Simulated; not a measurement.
The density of states at the Fermi level in a series of structures.

Cell A: Al2Au (Fm-3m), 3 atoms in the cell, k-point mesh 14×14×14 on the run's own vectors.
```
CELL_PARAMETERS angstrom
      0.00000     3.03060     3.03060
      3.03060     0.00000     3.03060
      3.03060     3.03060     0.00000
ATOMIC_POSITIONS crystal
  Al 0.25000 0.25000 0.25000
  Al 0.75000 0.75000 0.75000
  Au 0.00000 0.00000 0.00000
```

Cell B: AlAu4 (P2₁3), 20 atoms in the cell; this is a cell whose start was taken from, or built on, an entry of a structure database, and that this text hasn't matched to a measured one, k-point mesh 7×7×7 on the run's own vectors.
```xyz
20
Lattice="7.0368 0.0000 0.0000 0.0000 7.0368 0.0000 0.0000 0.0000 7.0368" Properties=species:S:1:pos:R:3 pbc="T T T"
Al     0.4473     0.4473     0.4473
Al     3.0712     6.5896     3.9657
Al     3.9657     3.0712     6.5896
Al     6.5896     3.9657     3.0712
Au     4.8048     4.8048     4.8048
Au     5.7505     2.2321     1.2864
Au     1.2864     5.7505     2.2321
Au     2.2321     1.2864     5.7505
Au     5.5241     6.6776     2.7200
Au     5.0311     0.3592     6.2385
Au     2.0057     3.8776     4.3168
Au     1.5127     3.1592     0.7984
Au     2.7200     5.5241     6.6776
Au     6.2385     5.0311     0.3592
Au     4.3168     2.0057     3.8776
Au     0.7984     1.5127     3.1592
Au     6.6776     2.7200     5.5241
Au     0.3592     6.2385     5.0311
Au     3.8776     4.3168     2.0057
Au     3.1592     0.7984     1.5127
```

Computed with an electronic-structure code (plane waves, PAW), its PAW set soft_1, cutoff 500 eV. The structures are at rest with PBE; other levels are single points on them. Neutral cells; Fermi-Dirac smearing of at most 0.10 eV in the solids, energies taken to zero width. The lattices are those relaxed with PBE, so at other levels the solids can be strained. Larger cells are relaxed from a start prepared with the learned potential CHGNet, on a coarser mesh till forces fall under 0.03 eV/Å, which some starts already meet. No structure search was made; lower ones may exist. Spin-orbit coupling is left out. A dispersion term ran beside these levels; it doesn't touch the electrons. Both spins, broadened by a Gaussian of 0.2 eV on the run's mesh.

Predict the density of states at the Fermi level (states/eV per atom) of each cell with r2SCAN.


```csv
cell,r2SCAN
A,0.30
B,0.25
```

With r2SCAN the value of A exceeds that of B by 0.05 states/eV per atom.

The program is a code for electronic structure.
